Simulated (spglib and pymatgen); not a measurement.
# MgCo in Fd-3m

Space group Fd-3m, origin choice 1 (No. 227); a = b = c = 11.354 Å, α = β = γ = 90.00°

| atom | site | symmetry | x | y | z |
|---|---|---|---|---|---|
| Mg | 48f | 2.mm | 0.0000 | 0.0000 | 0.2013 |
| Co | 16d | .-3m | 0.6250 | 0.6250 | 0.6250 |
| Co | 32e | .3m | 0.4225 | 0.4225 | 0.4225 |

Question: Describe the stacking of atomic layers parallel to (110) and the surface mesh of an ideal cut.

Answer: Surface mesh 8.028 Å × 11.354 Å, angle 90.0°, area 91.15 Å². The stacking repeats (up to a lateral shift) every 4.014 Å. Layers (atoms within 0.1 Å grouped), per mesh:

```csv
layer,height (Å),atoms,gap to next (Å)
1,0.00,Co2,0.37
2,0.37,Mg4,0.39
3,0.76,Co2,0.39
4,1.15,Mg4,0.37
5,1.53,Co2,1.24
6,2.77,Co6 Mg4,1.24
```

Structure: Materials Project mp-542488, relaxed with DFT. (spglib and pymatgen; tolerance 0.01 Å.)
